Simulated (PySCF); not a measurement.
Gas-phase reaction: Hg + 2 CCl₄ ⇌ HgCl₂ + 2 CCl₃

Energies from PySCF, thermal terms from the rigid-rotor harmonic-oscillator model, ideal gas at 1 bar. † marks an energy on the PBE0/def2-TZVP geometry and frequencies; other levels use their own. CCSD(T) freezes the core. Open shells (unrestricted): CCl₃ (multiplicity 2); the rest are closed-shell singlets. Hg: scalar-relativistic def2 core potential, no spin-orbit coupling. CCSD(T) isn't extrapolated to the basis-set limit.

| level | ΔH°(298 K), kJ |
|---|---|
| BLYP/def2-TZVP† | 100 |
| CCSD(T)/def2-TZVPP† | … |
| HF/def2-TZVP† | -26 |
| M06-2X/def2-TZVP† | 131 |
| PBE/def2-SVP | … |
| PBE0/def2-QZVP† | … |
| PBE0/def2-TZVP | 89 |

Q: Complete the blanks.

A: 
- CCSD(T)/def2-TZVPP†, ΔH°(298 K), kJ: 140
- PBE/def2-SVP, ΔH°(298 K), kJ: 142
- PBE0/def2-QZVP†, ΔH°(298 K), kJ: 80
